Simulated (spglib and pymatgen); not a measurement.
# CuI in P-3m1

Space group P-3m1 (No. 164); a = 4.129 Å, b = 4.129 Å, c = 7.478 Å, α = 90.00°, β = 90.00°, γ = 120.00°

```csv
atom,site,symmetry,x,y,z
Cu,2d,3m.,0.3333,0.6667,0.4101
I,2d,3m.,0.6667,0.3333,0.2452
```

In a 2×2×2 supercell of the conventional cell, repeated periodically, the Cu atom at (0.3333, 0.6667, 0.4101) of the first cell is replaced by Sc; no atom relaxes.

Q: Give the symmetry of the changed crystal and its independent sites.

A: Trigonal, point group 3m (order 6, from 12), Pearson symbol hP32. Sites in one of the equivalent settings:

Space group P3m1 (No. 156); a = 8.257 Å, b = 8.257 Å, c = 14.956 Å, α = 90.00°, β = 90.00°, γ = 120.00°

| atom | site | symmetry | x | y | z |
|---|---|---|---|---|---|
| Cu | 3d | .m. | 0.1667 | 0.3333 | 0.2950 |
| Cu | 3d | .m. | 0.1667 | 0.3333 | 0.7950 |
| Cu | 1c | 3m. | 0.6667 | 0.3333 | 0.2950 |
| Cu | 1c | 3m. | 0.6667 | 0.3333 | 0.7950 |
| Sc | 1a | 3m. | 0.0000 | 0.0000 | 0.2050 |
| Cu | 1a | 3m. | 0.0000 | 0.0000 | 0.7050 |
| Cu | 3d | .m. | 0.5000 | 0.5000 | 0.2050 |
| Cu | 3d | .m. | 0.5000 | 0.5000 | 0.7050 |
| I | 1a | 3m. | 0.0000 | 0.0000 | 0.3774 |
| I | 1a | 3m. | 0.0000 | 0.0000 | 0.8774 |
| I | 3d | .m. | 0.5000 | 0.5000 | 0.3774 |
| I | 3d | .m. | 0.5000 | 0.5000 | 0.8774 |
| I | 3d | .m. | 0.1667 | 0.3333 | 0.1226 |
| I | 3d | .m. | 0.1667 | 0.3333 | 0.6226 |
| I | 1c | 3m. | 0.6667 | 0.3333 | 0.1226 |
| I | 1c | 3m. | 0.6667 | 0.3333 | 0.6226 |

Structure: Materials Project mp-570081, relaxed with DFT. (spglib and pymatgen; tolerance 0.01 Å.)
